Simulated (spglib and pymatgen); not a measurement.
An unreduced description of a crystal follows.

```
Sm3CrS6
1.0
  -11.60349    -7.96804    -7.88372
  -10.83553    -5.94295   -11.06077
   -1.83014   -15.30592   -14.85205
Cr S Sm
4 24 12
Direct
  0.51088   0.01971   0.77078
  0.01088   0.01971   0.27078
  0.01088   0.01971   0.77078
  0.51088   0.01971   0.27078
  0.53078   0.19721   0.09328
  0.10708   0.49671   0.29378
  0.76498   0.91801   0.87248
  0.49098   0.84221   0.44828
  0.58408   0.43911   0.35138
  0.58408   0.60031   0.69018
  0.72128   0.83081   0.45968
  0.11538   0.14131   0.14918
  0.25678   0.91801   0.37248
  0.10708   0.54271   0.74778
  0.43768   0.60031   0.19018
  0.72128   0.20861   0.58188
  0.76498   0.12141   0.16908
  0.30048   0.83081   0.95968
  0.11538   0.89811   0.89238
  0.53078   0.84221   0.94828
  0.91468   0.54271   0.24778
  0.43768   0.43911   0.85138
  0.90638   0.89811   0.39238
  0.49098   0.19721   0.59328
  0.90638   0.14131   0.64918
  0.25678   0.12141   0.66908
  0.30048   0.20861   0.08188
  0.91468   0.49671   0.79378
  0.91388   0.26151   0.02898
  0.29168   0.57121   0.71928
  0.73008   0.57121   0.21928
  0.91388   0.77791   0.01258
  0.10788   0.77791   0.51258
  0.15888   0.69991   0.09058
  0.86288   0.69991   0.59058
  0.29168   0.46821   0.32228
  0.10788   0.26151   0.52898
  0.15888   0.33951   0.95098
  0.86288   0.33951   0.45098
  0.73008   0.46821   0.82228
```

Task: Find the space group, the conventional cell and the occupied Wyckoff positions.

Result: Orthorhombic, point group mmm, Pearson symbol oP40; the primitive cell holds 40 atoms. Sites, in one of the equivalent choices of origin:

Space group Pnnm (No. 58); a = 13.533 Å, b = 16.133 Å, c = 3.845 Å, α = 90.00°, β = 90.00°, γ = 90.00°

```
atom  site  symmetry       x       y       z
----  ----  --------  ------  ------  ------
Sm      4g       ..m  0.0515  0.2192  0.5000
Sm      4g       ..m  0.7582  0.0970  0.0000
Sm      4g       ..m  0.3198  0.1480  0.0000
Cr      2c     ..2/m  0.0000  0.5000  0.0000
Cr      2a     ..2/m  0.0000  0.0000  0.0000
S       4g       ..m  0.1216  0.1045  0.0000
S       4g       ..m  0.1889  0.2896  0.0000
S       4g       ..m  0.1775  0.5199  0.0000
S       4g       ..m  0.5230  0.0962  0.0000
S       4g       ..m  0.1017  0.7541  0.0000
S       4g       ..m  0.4194  0.4268  0.0000
```

Structure: Materials Project mp-1209031, relaxed with DFT. By spglib and pymatgen, symprec 0.01 Å.
